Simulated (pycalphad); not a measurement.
An equivalent pycalphad script:

```python
from pycalphad import Database, equilibrium, calculate, variables as v
import numpy as np
db = Database('COST507.tdb')
comps = ['CU', 'Y', 'VA']
phases = ['BCC_A2', 'CU2Y_H', 'CU2Y_R', 'CU4Y', 'CU6Y', 'CU7Y2', 'CUY', 'FCC_A1', 'HCP_A3', 'LIQUID']
eq = equilibrium(db, comps, phases, {v.X('Y'): 0.273, v.T: np.arange(2000, 499, -40), v.P: 101325, v.N: 1}, output=['HM', 'SM'])
```

All values are pycalphad results on the COST 507 light-alloy database (1999) (1 atm), not direct measurements. These are 1990s assessments: newer ones move some temperatures and phases. Amounts are mole fractions of atoms. Kinetics are ignored, which matters at the lower temperatures.

Results at three of the temperatures:

```
T = 2000.00 K, P = 101325 Pa, N = 1 mol of atoms
G = -156675 J/mol, H = 45128 J/mol, S = 100.90 J/(mol K)  (SER reference)
chemical potentials (J/mol): Cu -141180, Y -197939
phase             fraction      x(Cu)       x(Y)
LIQUID              1.0000     0.7270     0.2730
```

```
T = 1320.00 K, P = 101325 Pa, N = 1 mol of atoms
G = -92603 J/mol, H = 21706 J/mol, S = 86.60 J/(mol K)  (SER reference)
chemical potentials (J/mol): Cu -79549, Y -127363
phase             fraction      x(Cu)       x(Y)
LIQUID              1.0000     0.7270     0.2730
```

```
T = 1240.00 K, P = 101325 Pa, N = 1 mol of atoms
G = -85758 J/mol, H = 19031 J/mol, S = 84.51 J/(mol K)  (SER reference)
chemical potentials (J/mol): Cu -72932, Y -119913
phase             fraction      x(Cu)       x(Y)
LIQUID              1.0000     0.7270     0.2730
```

Changes of the phase set, refined by bisection:

```tsv
T (K)	phases above	phases below
1186.4	liquid	CU7Y2 + liquid
1148.6	CU7Y2 + liquid	CU2Y_H + CU7Y2
1128.0	CU2Y_H + CU7Y2	CU2Y_R + CU7Y2
```

Database names, with the compositions (at.%) that they take in these runs: CU7Y2: Cu 78 Y 22; CU2Y_R: Cu 67 Y 33.
